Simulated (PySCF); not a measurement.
Gas-phase reaction: AlH3.NH3 → AlH3 + NH3

Computed with PySCF and rigid-rotor harmonic-oscillator thermochemistry at 1 bar. † marks an energy on the PBE0/def2-TZVP geometry and frequencies. CCSD(T) freezes the core. All species are closed-shell singlets. B3LYP is the form with VWN-RPA correlation. Adducts (AlH3.NH3) have no counterpoise correction, and HF, PBE, BLYP, B3LYP and PBE0 lack dispersion. AlH3.NH3, AlH3: computed as isolated molecules; such fragments, hydroxides, amides, oligomers or adducts are transient or little studied in the gas. CCSD(T) isn't extrapolated to the basis-set limit.

ωB97X-V/def2-TZVP† gives ΔH°(298 K) = 119 kJ.

### Question
What do B3LYP/def2-TZVP†, PBE0/def2-QZVP†, CCSD(T)/def2-SVP† give?

### Answer
B3LYP/def2-TZVP†: 105 kJ; PBE0/def2-QZVP†: 114 kJ; CCSD(T)/def2-SVP†: 132 kJ. For scale, ΔH°(298 K) is 119 kJ at this level, 118 kJ at ωB97M-V/def2-TZVP†, and runs from 96 to 143 kJ over the 20 levels computed.
